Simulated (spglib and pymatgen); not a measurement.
```
CELL_PARAMETERS angstrom
      0.00000     4.29085     4.29085
      4.29085     0.00000     4.29085
      4.29085     4.29085     0.00000
ATOMIC_POSITIONS crystal
  Ba 0.75000 0.75000 0.75000
  Ba 0.25000 0.25000 0.25000
  Tb 0.50000 0.50000 0.50000
  Nb 0.00000 0.00000 0.00000
  O  0.23624 0.76376 0.76376
  O  0.76376 0.23624 0.23624
  O  0.76376 0.23624 0.76376
  O  0.23624 0.76376 0.23624
  O  0.76376 0.76376 0.23624
  O  0.23624 0.23624 0.76376
```

Give the reciprocal lattice vectors (with 2π) and the volume of the Brillouin zone.

rows in 1/Å:
```
-0.7322   0.7322   0.7322
 0.7322  -0.7322   0.7322
 0.7322   0.7322  -0.7322
```

Zone volume 1.570 Å⁻³.

How many irreducible k-points remain of a Γ-centred 10×10×10 mesh, with time reversal?

47 of 1000.

The structure is the DFT-relaxed one (GGA, GGA+U or r2SCAN) of Materials Project entry mp-1228310. Analysis: spglib and pymatgen, 0.01 Å.
